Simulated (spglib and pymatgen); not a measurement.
## NdCoSb3 in Pbcm

Space group Pbcm (No. 57); a = 12.7569 Å, b = 6.2025 Å, c = 12.1479 Å, α = β = γ = 90.00°

```csv
atom,site,symmetry,x,y,z
Nd,4d,..m,0.3031,0.2221,0.2500
Nd,4c,2..,0.7005,0.2500,0.0000
Co,8e,1,0.0981,0.4616,0.1361
Sb,4d,..m,0.2140,0.7306,0.2500
Sb,4d,..m,0.0554,0.1143,0.2500
Sb,4c,2..,0.2194,0.2500,0.0000
Sb,4c,2..,0.0278,0.7500,0.0000
Sb,8e,1,0.4973,0.4851,0.1243
```

Problem. List all atoms of the conventional cell.

Solution. 40 atoms, in fractional coordinates:

| atom | x | y | z |
|---|---|---|---|
| Nd | 0.3031 | 0.2221 | 0.2500 |
| Nd | 0.3031 | 0.2779 | 0.7500 |
| Nd | 0.6969 | 0.7221 | 0.2500 |
| Nd | 0.6969 | 0.7779 | 0.7500 |
| Nd | 0.2995 | 0.7500 | 0.0000 |
| Nd | 0.2995 | 0.7500 | 0.5000 |
| Nd | 0.7005 | 0.2500 | 0.0000 |
| Nd | 0.7005 | 0.2500 | 0.5000 |
| Co | 0.0981 | 0.0384 | 0.6361 |
| Co | 0.0981 | 0.0384 | 0.8639 |
| Co | 0.0981 | 0.4616 | 0.1361 |
| Co | 0.0981 | 0.4616 | 0.3639 |
| Co | 0.9019 | 0.5384 | 0.6361 |
| Co | 0.9019 | 0.5384 | 0.8639 |
| Co | 0.9019 | 0.9616 | 0.1361 |
| Co | 0.9019 | 0.9616 | 0.3639 |
| Sb | 0.2140 | 0.7306 | 0.2500 |
| Sb | 0.2140 | 0.7694 | 0.7500 |
| Sb | 0.7860 | 0.2306 | 0.2500 |
| Sb | 0.7860 | 0.2694 | 0.7500 |
| Sb | 0.0554 | 0.1143 | 0.2500 |
| Sb | 0.0554 | 0.3857 | 0.7500 |
| Sb | 0.9446 | 0.6143 | 0.2500 |
| Sb | 0.9446 | 0.8857 | 0.7500 |
| Sb | 0.2194 | 0.2500 | 0.0000 |
| Sb | 0.2194 | 0.2500 | 0.5000 |
| Sb | 0.7806 | 0.7500 | 0.0000 |
| Sb | 0.7806 | 0.7500 | 0.5000 |
| Sb | 0.0278 | 0.7500 | 0.0000 |
| Sb | 0.0278 | 0.7500 | 0.5000 |
| Sb | 0.9722 | 0.2500 | 0.0000 |
| Sb | 0.9722 | 0.2500 | 0.5000 |
| Sb | 0.4973 | 0.0149 | 0.6243 |
| Sb | 0.4973 | 0.0149 | 0.8757 |
| Sb | 0.4973 | 0.4851 | 0.1243 |
| Sb | 0.4973 | 0.4851 | 0.3757 |
| Sb | 0.5027 | 0.5149 | 0.6243 |
| Sb | 0.5027 | 0.5149 | 0.8757 |
| Sb | 0.5027 | 0.9851 | 0.1243 |
| Sb | 0.5027 | 0.9851 | 0.3757 |

The structure is the DFT-relaxed one (GGA, GGA+U or r2SCAN) of Materials Project entry mp-570956. (spglib and pymatgen; tolerance 0.01 Å.)
